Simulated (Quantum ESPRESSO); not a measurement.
# A self-consistent single point of LuAl2 (P1, 6 atoms in the cell) with Quantum ESPRESSO

Method: LDA (PZ), PSlibrary ultrasoft (LDA) pseudopotentials (plane waves; Quantum ESPRESSO).

Input:

```fortran
&CONTROL
   calculation = 'scf'
   prefix = 'pwscf'
   outdir = './work'
   pseudo_dir = './'
   tprnfor = .true.
   tstress = .true.
/
&SYSTEM
   ibrav = 0
   nat = 6
   ntyp = 2
   ecutwfc = 50
   ecutrho = 400
   occupations = 'smearing'
   smearing = 'fd'
   degauss = 0.0036749
/
&ELECTRONS
   conv_thr = 1.0d-10
   mixing_beta = 0.5
/
ATOMIC_SPECIES
Lu   174.9668  Lu.pz-spdn-rrkjus_psl.1.0.0.UPF
Al    26.9815  Al.pz-n-rrkjus_psl.1.0.0.UPF
ATOMIC_POSITIONS {angstrom}
Lu    3.84250261    3.89107101    3.86688900
Lu    5.81159542    5.75526842    5.77859051
Al    0.99141616    0.90023714    0.99291236
Al    0.97998264    2.92158485    2.88818275
Al    2.93351197    2.91991513    0.94530800
Al    2.79372984    0.96466209    2.88085218
K_POINTS {automatic}
4 4 4  0 0 0
CELL_PARAMETERS {angstrom}
   0.00000000     3.85616500     3.85616500
   3.85616500     0.00000000     3.85616500
   3.85616500     3.85616500     0.00000000
```

The program printed (abridged):

```
     file Lu.pz-spdn-rrkjus_psl.1.0.0.UPF: wavefunction(s)  5P renormalized
     G-vector sticks info
     --------------------
     sticks:   dense  smooth     PW     G-vecs:    dense   smooth      PW
     Sum        2917    1483    421               104579    37117    5601

     bravais-lattice index     =            0
     lattice parameter (alat)  =      10.3055  a.u.
     unit-cell volume          =     773.9153 (a.u.)^3
     number of atoms/cell      =            6
     number of atomic types    =            2
     number of electrons       =        34.00
     number of Kohn-Sham states=           21
     kinetic-energy cutoff     =      50.0000  Ry
     charge density cutoff     =     400.0000  Ry
     scf convergence threshold =      1.0E-10
     mixing beta               =       0.5000
     number of iterations used =            8  plain     mixing
     Exchange-correlation= LDA
                           (   1   1   0   0   0   0   0)

     crystal axes: (cart. coord. in units of alat)
               a(1) = (   0.000000   0.707107   0.707107 )
               a(2) = (   0.707107   0.000000   0.707107 )
               a(3) = (   0.707107   0.707107   0.000000 )

     reciprocal axes: (cart. coord. in units 2 pi/alat)
               b(1) = ( -0.707107  0.707107  0.707107 )
               b(2) = (  0.707107 -0.707107  0.707107 )
               b(3) = (  0.707107  0.707107 -0.707107 )

     ./Lu.pz-spdn-rrkjus_psl.1.0.0.UPF
     Pseudo is Ultrasoft + core correction, Zval = 11.0
     Using radial grid of 1271 points,  6 beta functions with:
     Q(r) pseudized with 0 coefficients

     ./Al.pz-n-rrkjus_psl.1.0.0.UPF
     Pseudo is Ultrasoft + core correction, Zval =  3.0
     Using radial grid of 1135 points,  6 beta functions with:
     Q(r) pseudized with 0 coefficients

     atomic species   valence    mass     pseudopotential
     Lu               11.00   174.96680     Lu( 1.00)
     Al                3.00    26.98150     Al( 1.00)

     No symmetry found

   Cartesian axes

     site n.     atom                  positions (alat units)
         1        Lu     tau(   1) = (   0.7046015   0.7135075   0.7090732  )
         2        Lu     tau(   2) = (   1.0656750   1.0553463   1.0596228  )
         3        Al     tau(   3) = (   0.1817964   0.1650769   0.1820708  )
         4        Al     tau(   4) = (   0.1796999   0.5357324   0.5296074  )
         5        Al     tau(   5) = (   0.5379195   0.5354262   0.1733416  )
         6        Al     tau(   6) = (   0.5122875   0.1768905   0.5282632  )

     number of k points=    36  Fermi-Dirac smearing, width (Ry)=  0.0037
                       cart. coord. in units 2pi/alat
        k(    1) = (   0.0000000   0.0000000   0.0000000), wk =   0.0312500
        k(    2) = (   0.1767767   0.1767767  -0.1767767), wk =   0.0625000
        k(    3) = (  -0.3535534  -0.3535534   0.3535534), wk =   0.0312500
   [... 33 lines left out ...]

     Dense  grid:   104579 G-vectors     FFT dimensions: (  72,  72,  72)

     Smooth grid:    37117 G-vectors     FFT dimensions: (  48,  48,  48)

     Initial potential from superposition of free atoms

     starting charge      33.9637, renormalised to      34.0000

     Self-consistent Calculation

     iteration #  1     ecut=    50.00 Ry     beta= 0.50
     Davidson diagonalization with overlap
     ethr =  1.00E-02,  avg # of iterations =  2.2

     Threshold (ethr) on eigenvalues was too large:
     Diagonalizing with lowered threshold

     Davidson diagonalization with overlap
     ethr =  1.27E-04,  avg # of iterations =  4.9

     total energy              =    -270.38377250 Ry
     estimated scf accuracy    <       0.05041107 Ry

     iteration #  2     ecut=    50.00 Ry     beta= 0.50
     Davidson diagonalization with overlap
     ethr =  1.48E-04,  avg # of iterations =  2.0

     total energy              =    -270.38644205 Ry
     estimated scf accuracy    <       0.00811139 Ry

     iteration #  3     ecut=    50.00 Ry     beta= 0.50
     Davidson diagonalization with overlap
     ethr =  2.39E-05,  avg # of iterations =  2.9

     total energy              =    -270.38685952 Ry
     estimated scf accuracy    <       0.00107903 Ry

   [... 4 blocks of this kind left out ...]

     iteration #  8     ecut=    50.00 Ry     beta= 0.50
     Davidson diagonalization with overlap
     ethr =  8.16E-11,  avg # of iterations =  2.8

     total energy              =    -270.38700770 Ry
     estimated scf accuracy    <          5.1E-10 Ry

     iteration #  9     ecut=    50.00 Ry     beta= 0.50
     Davidson diagonalization with overlap
     ethr =  1.51E-12,  avg # of iterations =  6.3

     End of self-consistent calculation

          k = 0.0000 0.0000 0.0000 (  4645 PWs)   bands (ev):

   -46.3698 -46.3373 -17.2087 -17.1893 -17.1566 -17.0071 -16.9890 -16.9751
    -0.2385   5.5227   6.6002   6.6582   6.7044   6.9244   6.9866   6.9938
     7.4359   7.4526   9.1271  11.9118  11.9206

          k = 0.1768 0.1768-0.1768 (  4633 PWs)   bands (ev):

   -46.3665 -46.3406 -17.2193 -17.1901 -17.1689 -17.0002 -16.9870 -16.9642
     0.2517   3.8770   5.7800   5.9031   5.9923   7.3109   7.3197   8.4328
     8.5156   8.7772  10.3283  11.0134  12.0818

   [... 34 blocks of this kind left out ...]

     the Fermi energy is     9.4804 ev

!    total energy              =    -270.38700770 Ry
     estimated scf accuracy    <          4.9E-11 Ry
     smearing contrib. (-TS)   =      -0.00210156 Ry
     internal energy E=F+TS    =    -270.38490614 Ry

     The total energy is F=E-TS. E is the sum of the following terms:
     one-electron contribution =     -48.78012482 Ry
     hartree contribution      =      35.87636222 Ry
     xc contribution           =    -122.24235029 Ry
     ewald contribution        =    -135.23879326 Ry

     convergence has been achieved in   9 iterations

     Forces acting on atoms (cartesian axes, Ry/au):

     atom    1 type  1   force =     0.00413241   -0.01056966   -0.00153229
     atom    2 type  1   force =    -0.00640615    0.00765540    0.00280896
     atom    3 type  2   force =    -0.00671465    0.01729718   -0.01066691
     atom    4 type  2   force =    -0.00403455   -0.00057944   -0.00633251
     atom    5 type  2   force =    -0.01394049   -0.01087966    0.00652128
     atom    6 type  2   force =     0.02696342   -0.00292382    0.00920147

     Total force =     0.043920     Total SCF correction =     0.000015

          total   stress  (Ry/bohr**3)                   (kbar)     P=      -33.35
  -0.00021909   0.00000362   0.00001830          -32.23        0.53        2.69
   0.00000362  -0.00023274  -0.00000120            0.53      -34.24       -0.18
   0.00001830  -0.00000120  -0.00022823            2.69       -0.18      -33.57

   JOB DONE.
```

The run converged in 9 iterations.

The starting cell comes from a database of computed structures (which also holds hypothetical and non-ambient phases and stackings), without a prior relaxation at this level. Its atoms were displaced at random from the sites of space group no. 227. With a pressure of about -3 GPa the cell is away from its equilibrium volume at this level.

Cost on one core of a shared machine: roughly 90 s.
